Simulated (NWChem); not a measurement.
Species: C4H2ClF; SMILES C(/C=C(\F)Cl)#C

Results from NWChem. Pople sets run with spherical d functions. Geometry: optimised at B3LYP/6-31G* (spherical d). Level: B3LYP/6-31G* with SMD (1 M gas to 1 M solution), gas-phase geometry.

```csv
solvent,dielectric constant,solvation free energy (kcal/mol),cavity-dispersion-structure term (kcal/mol),dipole in solution (D)
water,78.4,1.0,4.9,1.24
n-hexane,1.88,-2.9,-1.1,1.07
2-propanol,19.3,-2.6,1.1,1.23
chlorobenzene,5.70,-3.8,-0.6,1.18
acetonitrile,35.7,-3.2,0.5,1.24
methanol,32.6,-2.4,1.4,1.24
cyclohexane,2.02,-2.6,-0.7,1.08
```
